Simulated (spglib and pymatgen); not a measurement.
Space group P6₃/mmc (No. 194); a = b = 6.0976 Å, c = 13.9705 Å, α = β = 90.00°, γ = 120.00°

```
atom  site  symmetry       x       y       z
----  ----  --------  ------  ------  ------
Ho      4f       3m.  0.3333  0.6667  0.0935
Ho      2b      -6m2  0.0000  0.0000  0.2500
Ga      6h       mm2  0.5235  0.0471  0.2500
Ga     12k       .m.  0.3370  0.1685  0.0813
```

The cell is strained by +3 % along [010]; perpendicular directions and fractional coordinates are kept.

**Question.** What space group results, and how do the sites split?

**Answer.** Orthorhombic, point group mmm (order 8, from 24), Pearson symbol oS48. Sites in one of the equivalent settings:

Space group Cmcm (No. 63); a = 6.280 Å, b = 10.561 Å, c = 13.970 Å, α = 90.00°, β = 90.00°, γ = 90.00°

```
atom  site  symmetry       x       y       z
----  ----  --------  ------  ------  ------
Ho      8f       m..  0.0000  0.6667  0.0935
Ho      4c       m2m  0.0000  0.0000  0.2500
Ga      8g       ..m  0.2147  0.2618  0.2500
Ga      4c       m2m  0.0000  0.4765  0.2500
Ga     16h         1  0.2472  0.4157  0.0813
Ga      8f       m..  0.0000  0.1685  0.0813
```

Structure: Materials Project mp-570953, relaxed with DFT. Analysis: spglib and pymatgen, 0.01 Å.
